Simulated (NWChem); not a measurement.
```json
[
 {"": "A", "SMILES": "C[O][Au]<-[PH3]", "formula": "CH6AuOP", "geometry optimised at": "PBE0/def2-SVP"},
 {"": "B", "SMILES": "CN[SiH2]C", "formula": "C2H9NSi", "geometry optimised at": "B3LYP/6-31G* (spherical d)"},
 {"": "C", "SMILES": "[Cl][SbH][Cl]", "formula": "SbHCl2", "geometry optimised at": "PBE-D3(BJ)/def2-SVP"},
 {"": "D", "SMILES": "[SiH3][Sb]([SiH3])[Cl]", "formula": "Si2SbH6Cl", "geometry optimised at": "PBE0/def2-SVP"}
]
```

### Question
Rank by dipole moment, lowest first, as NWChem gives it at TPSS/def2-SVP; def2 core potentials past Kr. Flexible species stand in one conformer each, which need not be the lowest.

### Answer
B (0.97 D), D (2.23 D), C (2.89 D), A (5.49 D)
